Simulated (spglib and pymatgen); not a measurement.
The cell below is in an arbitrary setting: basis, origin, orientation and order of atoms are not standard.

```
CELL_PARAMETERS angstrom
     -1.99436    -3.24358     8.18850
      2.04197    -1.22835     7.41031
     -6.90447     4.44834     2.63995
ATOMIC_POSITIONS crystal
  Al 0.52797 0.48082 0.26191
  Al 0.80605 0.70274 0.48383
  Al 0.02797 0.34788 0.76191
  Al 0.30605 0.56980 0.98383
  La 0.70657 0.40989 0.58331
  La 0.62745 0.98901 0.16243
  La 0.20657 0.06161 0.08331
  La 0.12745 0.64073 0.66243
  Pt 0.95618 0.86715 0.33370
  Pt 0.45618 0.10513 0.83370
  Pt 0.37784 0.94549 0.41204
  Pt 0.87784 0.18347 0.91204
```

Task: What is the symmetry of this crystal? Give space group, standard cell and sites.

Result: Orthorhombic, point group mmm, Pearson symbol oP12; the primitive cell holds 12 atoms. Sites, in one of the equivalent choices of origin:

Space group Pnma (No. 62); a = 7.3123 Å, b = 4.5781 Å, c = 7.7840 Å, α = β = γ = 90.00°

```json
[
 {"atom": "La", "site": "4c", "symmetry": ".m.", "x": "0.0396", "y": "0.2500", "z": "0.3259"},
 {"atom": "Al", "site": "4c", "symmetry": ".m.", "x": "0.1390", "y": "0.2500", "z": "0.9335"},
 {"atom": "Pt", "site": "4c", "symmetry": ".m.", "x": "0.2108", "y": "0.7500", "z": "0.1190"}
]
```

Coordinates from mp-1103109 of the Materials Project (computed, not measured). Analysis: spglib and pymatgen, 0.01 Å.
